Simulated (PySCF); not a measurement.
Gas-phase reaction: 2 SiCl₃F + Si + 2 F₂ ⇌ 3 SiCl₂F₂

Computed with PySCF and rigid-rotor harmonic-oscillator thermochemistry at 1 bar. † marks an energy on the PBE0/def2-TZVP geometry and frequencies; other levels use their own. 6-31G* has spherical d functions here. Open shells (unrestricted): Si (multiplicity 3); the rest are closed-shell singlets. Spin-orbit splitting is ignored; it lowers the true energy and changes the entropy of Si.

```
level               ΔH°(298 K), kJ
------------------  --------------
BLYP/def2-TZVP†                  ?
HF/6-31G*                    -1996
HF/def2-TZVP†                -2068
M06-2X/def2-TZVP†                ?
PBE0/def2-SVP†                   ?
PBE0/def2-TZVP                   ?
r2SCAN/def2-TZVP†            -2041
LDA/def2-TZVP†               -2070
ωB97M-V/def2-TZVP†           -2043
```

Problem. Some entries are withheld; supply them.

Solution. 
- BLYP/def2-TZVP†, ΔH°(298 K), kJ: -1925
- M06-2X/def2-TZVP†, ΔH°(298 K), kJ: -2098
- PBE0/def2-SVP†, ΔH°(298 K), kJ: -1925
- PBE0/def2-TZVP, ΔH°(298 K), kJ: -2009
